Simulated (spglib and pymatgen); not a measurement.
The cell below is in an arbitrary setting: basis, origin, orientation and order of atoms are not standard.

```yaml
crystal:
  lattice:
    - [0.00000, 7.31557, 0.00000]
    - [0.00000, 0.00000, -6.89570]
    - [-8.05084, 7.31557, 0.00000]
  atoms:
    - { symbol: Ag, position: [0.48521, 0.69111, 0.34548] }
    - { symbol: Ag, position: [0.98245, 0.69111, 0.84824] }
    - { symbol: Ag, position: [0.33197, 0.19111, 0.84548] }
    - { symbol: Ag, position: [0.82921, 0.19111, 0.34824] }
    - { symbol: Mn, position: [0.05089, 0.20869, 0.59686] }
    - { symbol: Mn, position: [0.26353, 0.70869, 0.09686] }
    - { symbol: Se, position: [0.49430, 0.30913, 0.33257] }
    - { symbol: Se, position: [0.56724, 0.87639, 0.09686] }
    - { symbol: Se, position: [0.96572, 0.30913, 0.86115] }
    - { symbol: Se, position: [0.74718, 0.37639, 0.59686] }
    - { symbol: Se, position: [0.03322, 0.83941, 0.59686] }
    - { symbol: Se, position: [0.82012, 0.80913, 0.36115] }
    - { symbol: Se, position: [0.28120, 0.33941, 0.09686] }
    - { symbol: Se, position: [0.34870, 0.80913, 0.83257] }
    - { symbol: Si, position: [0.57109, 0.21134, 0.09686] }
    - { symbol: Si, position: [0.74333, 0.71134, 0.59686] }
```

Task: Reduce this cell to its standard setting and name the space group.

Result: Orthorhombic, point group mm2, Pearson symbol oP16; the primitive cell holds 16 atoms. Sites, in one of the equivalent choices of origin:

Space group Pmn2₁ (No. 31); a = 8.051 Å, b = 7.316 Å, c = 6.896 Å, α = β = γ = 90.00°

| atom | site | symmetry | x | y | z |
|---|---|---|---|---|---|
| Mn | 2a | m.. | 0.0000 | 0.3563 | 0.5024 |
| Si | 2a | m.. | 0.5000 | 0.3361 | 0.4998 |
| Ag | 4b | 1 | 0.2514 | 0.1734 | 0.0200 |
| Se | 2a | m.. | 0.0000 | 0.3740 | 0.8717 |
| Se | 4b | 1 | 0.2643 | 0.1772 | 0.4020 |
| Se | 2a | m.. | 0.0000 | 0.6600 | 0.3347 |

Structure: Materials Project mp-1210646, relaxed with DFT. Analysis: spglib and pymatgen, 0.01 Å.
